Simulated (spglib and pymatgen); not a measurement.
**LiAg3: one structure**

The cell below is in an arbitrary setting: basis, origin, orientation and order of atoms are not standard.

```yaml
crystal:
  lattice:
    - [-1.92020, 5.17600, -1.49934]
    - [3.75161, 1.48105, 0.30818]
    - [-0.48846, 1.96587, -3.50141]
  atoms:
    - { symbol: Ag, position: [0.69977, 0.09773, 0.34871] }
    - { symbol: Ag, position: [0.19977, 0.09773, 0.34871] }
    - { symbol: Ag, position: [0.19977, 0.59773, 0.84871] }
    - { symbol: Li, position: [0.69977, 0.59773, 0.84871] }
```

### Question
Find the space group, the conventional cell and the occupied Wyckoff positions.

### Answer
Cubic, point group m-3m, Pearson symbol cP4, Cu3Au type structure; the primitive cell holds 4 atoms. Sites, in one of the equivalent choices of origin:

Space group Pm-3m (No. 221); a = b = c = 4.045 Å, α = β = γ = 90.00°

| atom | site | symmetry | x | y | z |
|---|---|---|---|---|---|
| Li | 1a | m-3m | 0.0000 | 0.0000 | 0.0000 |
| Ag | 3c | 4/mm.m | 0.0000 | 0.5000 | 0.5000 |

Structure: Materials Project mp-1185300, relaxed with DFT. Worked out with spglib and pymatgen to 0.01 Å.
